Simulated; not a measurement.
Subject: the energy of the reaction between neutral defects in Ta (bcc, Im-3m). Reaction: cell B + 1/5 Ta2O5 (Pmmn) → cell A + 2/5 Ta (bcc). A negative value means that the right-hand side lies lower.

Cell A: a supercell of 54 sites of Ta (bcc, Im-3m) with O off the lattice sites (6 Ta at 2.02–2.32 Å); N off the lattice sites (6 Ta at 2.01–2.27 Å); the closest two of these centres are 3.2 Å apart; spin state with PBE: run without spin, k-point mesh 4×4×4.
```
Ta54NO
1.0
    9.96082     0.00000     0.00000
    0.00000     9.96082     0.00000
    0.00000     0.00000     9.96082
Ta O N
54 1 1
Direct
  0.00023   0.00000   0.00272
  0.16663   0.16764   0.16981
  0.00003   0.00000   0.33333
  0.16663   0.16764   0.49686
  0.00023   0.00000   0.66395
  0.16708   0.16374   0.83333
  0.00474   0.32872   0.99667
  0.16686   0.50000   0.16500
  0.99172   0.34099   0.33333
  0.16686   0.50000   0.50166
  0.00474   0.32872   0.67000
  0.16661   0.50000   0.83333
  0.00474   0.67128   0.99667
  0.16663   0.83236   0.16981
  0.99172   0.65901   0.33333
  0.16663   0.83236   0.49686
  0.00474   0.67128   0.67000
  0.16708   0.83626   0.83333
  0.33316   0.00000   0.00302
  0.49988   0.16545   0.16709
  0.33314   0.00000   0.33333
  0.49988   0.16545   0.49957
  0.33316   0.00000   0.66365
  0.49828   0.16277   0.83333
  0.32907   0.32921   0.99708
  0.49938   0.50000   0.13092
  0.33787   0.33701   0.33333
  0.49938   0.50000   0.53575
  0.32907   0.32921   0.66959
  0.49771   0.50000   0.83333
  0.32907   0.67079   0.99708
  0.49988   0.83455   0.16709
  0.33787   0.66299   0.33333
  0.49988   0.83455   0.49957
  0.32907   0.67079   0.66959
  0.49828   0.83723   0.83333
  0.66679   0.00000   0.00102
  0.83346   0.16544   0.16697
  0.66682   0.00000   0.33333
  0.83346   0.16544   0.49970
  0.66679   0.00000   0.66564
  0.83481   0.16302   0.83333
  0.66607   0.32533   0.99297
  0.83351   0.50000   0.13135
  0.67061   0.33708   0.33333
  0.83351   0.50000   0.53531
  0.66607   0.32533   0.67370
  0.83546   0.50000   0.83333
  0.66607   0.67467   0.99297
  0.83346   0.83456   0.16697
  0.67061   0.66292   0.33333
  0.83346   0.83456   0.49970
  0.66607   0.67467   0.67370
  0.83481   0.83698   0.83333
  0.50402   0.50000   0.33333
  0.82957   0.50000   0.33333
```

Cell B: a supercell of 54 sites of Ta (bcc, Im-3m) with N off the lattice sites (6 Ta at 2.02–2.24 Å); spin state with PBE: run without spin, k-point mesh 4×4×4.
```xyz
55
Lattice="9.9608 0.0000 0.0000 0.0000 9.9608 0.0000 0.0000 0.0000 9.9608" Properties=species:S:1:pos:R:3 pbc="T T T"
Ta    -0.0024     0.0000     0.0074
Ta     1.6573     1.6630     1.6777
Ta     0.0023     0.0000     3.3203
Ta     1.6573     1.6630     4.9629
Ta    -0.0024     0.0000     6.6331
Ta     1.6802     1.6400     8.3007
Ta     0.0493     3.2710    -0.0409
Ta     1.6730     4.9804     1.6537
Ta    -0.0754     3.3957     3.3203
Ta     1.6730     4.9804     4.9869
Ta     0.0493     3.2710     6.6814
Ta     1.6847     4.9804     8.3007
Ta     0.0493     6.6899    -0.0409
Ta     1.6573     8.2979     1.6777
Ta    -0.0754     6.5651     3.3203
Ta     1.6573     8.2979     4.9629
Ta     0.0493     6.6899     6.6814
Ta     1.6802     8.3208     8.3007
Ta     3.3203     0.0000     0.0260
Ta     4.9832     1.6630     1.6777
Ta     3.3203     0.0000     3.3203
Ta     4.9832     1.6630     4.9629
Ta     3.3203     0.0000     6.6146
Ta     4.9603     1.6400     8.3007
Ta     3.3203     3.3226     0.0074
Ta     4.9676     4.9804     1.6537
Ta     3.3203     3.3179     3.3203
Ta     4.9676     4.9804     4.9869
Ta     3.3203     3.3226     6.6331
Ta     4.9559     4.9804     8.3007
Ta     3.3203     6.6382     0.0074
Ta     4.9832     8.2979     1.6777
Ta     3.3203     6.6429     3.3203
Ta     4.9832     8.2979     4.9629
Ta     3.3203     6.6382     6.6331
Ta     4.9603     8.3208     8.3007
Ta     6.6429     0.0000     0.0074
Ta     8.3007     1.6473     1.6537
Ta     6.6382     0.0000     3.3203
Ta     8.3007     1.6473     4.9869
Ta     6.6429     0.0000     6.6331
Ta     8.3007     1.6356     8.3007
Ta     6.5912     3.2710    -0.0409
Ta     8.3007     4.9804     1.2984
Ta     6.7160     3.3957     3.3203
Ta     8.3007     4.9804     5.3422
Ta     6.5912     3.2710     6.6814
Ta     8.3007     4.9804     8.3007
Ta     6.5912     6.6899    -0.0409
Ta     8.3007     8.3135     1.6537
Ta     6.7160     6.5651     3.3203
Ta     8.3007     8.3135     4.9869
Ta     6.5912     6.6899     6.6814
Ta     8.3007     8.3252     8.3007
N      8.3007     4.9804     3.3203
```

Reference: Ta (bcc, Im-3m), 54 atoms in the cell, the relaxed perfect crystal repeated, atoms not moved again, k-point mesh 4×4×4 on the run's own vectors.

Reference: Ta2O5 (Pmmn), 14 atoms in the cell; this is a cell whose start was taken from, or built on, an entry of a structure database, and that this text hasn't matched to a measured one, k-point mesh 10×10×4 on the run's own vectors.
```yaml
crystal:
  lattice:
    - [-3.86449, 0.00000, 0.00000]
    - [0.00000, 0.00000, -3.90856]
    - [0.00000, -13.10404, 0.00000]
  atoms:
    - { symbol: Ta, position: [0.00000, 0.96836, 0.85423] }
    - { symbol: Ta, position: [0.00000, 0.96836, 0.14577] }
    - { symbol: Ta, position: [0.50000, 0.03164, 0.64577] }
    - { symbol: Ta, position: [0.50000, 0.03164, 0.35423] }
    - { symbol: O, position: [0.50000, 0.99728, 0.81500] }
    - { symbol: O, position: [0.50000, 0.99728, 0.18500] }
    - { symbol: O, position: [0.00000, 0.00272, 0.68500] }
    - { symbol: O, position: [0.00000, 0.00272, 0.31500] }
    - { symbol: O, position: [0.00000, 0.49089, 0.14824] }
    - { symbol: O, position: [0.00000, 0.49089, 0.85176] }
    - { symbol: O, position: [0.50000, 0.50911, 0.35176] }
    - { symbol: O, position: [0.50000, 0.50911, 0.64824] }
    - { symbol: O, position: [0.50000, 0.00620, 0.50000] }
    - { symbol: O, position: [0.00000, 0.99380, 0.00000] }
```

All numbers come from an electronic-structure code, plane waves with PAW, the program's default PAW set, cutoff 500 eV. The structures are at rest with PBE, within the held lattices; other levels are single points on them. Neutral cells; Fermi-Dirac smearing of at most 0.10 eV in the solids, energies taken to zero width. The lattices are those relaxed with PBE, so at other levels the solids can be strained. Larger cells are relaxed from a start prepared with the learned potential CHGNet, on a coarser mesh till forces fall under 0.03 eV/Å, which some starts already meet. A dispersion term (D3(BJ), or D4 for r2SCAN) was computed beside these levels and is taken off wherever the name lacks it. The PAW files were made for PBE and serve at the other functionals too. Space groups of crystals are read within 0.01 Å. No zero-point or thermal terms. The structures are the rest points that the relaxations reached, not proven lowest. Spin-orbit coupling is left out. No correction for cell size. Cell A has symmetry Pmm2 within 0.02 Å and got no random move, so less symmetric positions, which may lie lower, weren't tried. Cell B has symmetry P4/mmm within 0.02 Å and got no random move, so less symmetric positions, which may lie lower, weren't tried.

Task: Estimate the value that r2SCAN returns for this input.

Result: 0.37 eV, for cell B + 1/5 Ta2O5 (Pmmn) → cell A + 2/5 Ta (bcc).
